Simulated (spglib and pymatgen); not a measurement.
Total pair distribution g(r) of the ideal crystal, all pairs weighted alike, broadened by a Gaussian of σ = 0.08 Å:

```csv
r (Å),g(r)
2.4,0.00
2.5,0.08
2.6,1.46
2.7,5.89
2.8,5.04
2.9,1.52
3.0,2.47
3.1,1.99
3.2,0.38
3.3,0.46
3.4,1.07
3.5,0.54
3.6,0.06
3.7,0.00
3.8,0.00
3.9,0.00
4.0,0.00
4.1,0.06
4.2,0.64
4.3,1.36
4.4,0.88
4.5,1.76
4.6,2.19
4.7,0.59
4.8,0.04
4.9,0.18
5.0,1.79
5.1,3.85
5.2,1.74
5.3,0.29
5.4,1.24
5.5,3.01
5.6,1.90
5.7,0.30
5.8,0.01
5.9,0.05
6.0,0.41
```

Task: Pick the candidate that matches the pair distribution.
A) TaRu, P4/mmm (No. 123), a = b = 3.0410 Å, c = 3.4098 Å, α = β = γ = 90.00°
B) Ta3Ru2, P4/mmm (No. 123), a = b = 3.2024 Å, c = 15.8271 Å, α = β = γ = 90.00°
C) TaS2, R-3m, hexagonal axes (No. 166), a = b = 3.3834 Å, c = 19.0542 Å, α = β = 90.00°, γ = 120.00°
D) TaS2, Fmm2 (No. 42), a = 3.3435 Å, b = 22.8620 Å, c = 5.7915 Å, α = β = γ = 90.00°

Result: A, TaRu, P4/mmm (No. 123), a = b = 3.0410 Å, c = 3.4098 Å, α = β = γ = 90.00°

Other candidates: TaS2, DFT-relaxed, Materials Project mp-1411; Ta3Ru2, DFT-relaxed, Materials Project mp-1218044; TaS2, DFT-relaxed, Materials Project mp-555037.

Coordinates from mp-1601 of the Materials Project (computed, not measured). Worked out with spglib and pymatgen to 0.01 Å.
